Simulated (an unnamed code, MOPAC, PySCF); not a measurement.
Isomers of C2H5B. Gas-phase values, no solvent. One relaxed conformer stands for each flexible species; it need not be the lowest. Strings in code marks are SMILES.

Quantity: electronic energy of isomers of C2H5B relative to `BC=C`, in kJ/mol. The restricted reference of `BC=C` is unstable towards unrestricted orbitals. Semi-empirical values (MOPAC) are differences of heats of formation.

Level 1: frozen-core MP2/cc-pVTZ // B3LYP-D3(BJ)/def2-TZVP (unnamed code)
Level 2: B3LYP/6-311+G** // B3LYP-D3(BJ)/def2-TZVP (PySCF)
Level 3: PBE/6-31G* // B3LYP-D3(BJ)/def2-TZVP (PySCF)
Level 4: AM1 // B3LYP-D3(BJ)/def2-TZVP (MOPAC)

```csv
species,level 1,level 2,level 3,level 4
`C=BC`,7.59,…,10.71,65.4
`[H]/B=C/C`,…,72.9,72.7,…
`B1CC1`,46.9,55.3,41.05,58.2
```

Task: Fill in the missing entries.

Result: 
- `C=BC`, level 2: 1.30
- `[H]/B=C/C`, level 1: 75.1
- `[H]/B=C/C`, level 4: 112.7
